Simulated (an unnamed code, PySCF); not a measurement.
Reaction (SMILES): c1ccncc1 + 9 [H][H] (H2) -> 5 C (CH4) + N (NH3)
Structures are relaxed separately at B3LYP-D3(BJ)/def2-TZVP in the unnamed code. Frequencies are from the unnamed code or PySCF. Unstable Hartree-Fock reference: c1ccncc1.

Quantity: energy of full hydrogenation (0 K, with B3LYP-D3(BJ) harmonic zero-point energies), in kcal/mol. Valence correlation only, unless marked. Spin-orbit coupling is left out. No relativistic terms. CBS marks a two-point X^-3 extrapolation of the correlation energy; Hartree-Fock from the larger set. [CCSD(T)-MP2]/basis is that difference in the basis named.

RI-MP2/CBS(cc-pVTZ,cc-pVQZ)+[CCSD(T)-MP2]/cc-pVTZ (unnamed code) gives -126.8 kcal/mol.

Question: Another calculation gave -122.6 kcal/mol. Which level was it?
A) revPBE/def2-TZVPD (unnamed code)
B) B97M-V/def2-TZVPD (unnamed code)
C) B2PLYP/def2-TZVPD (unnamed code)
D) r2SCANh/def2-TZVPD (unnamed code)

Answer: C, B2PLYP/def2-TZVPD (unnamed code). The others give -133.3 (B97M-V), -115.7 (revPBE), -128.9 (r2SCANh) kcal/mol.
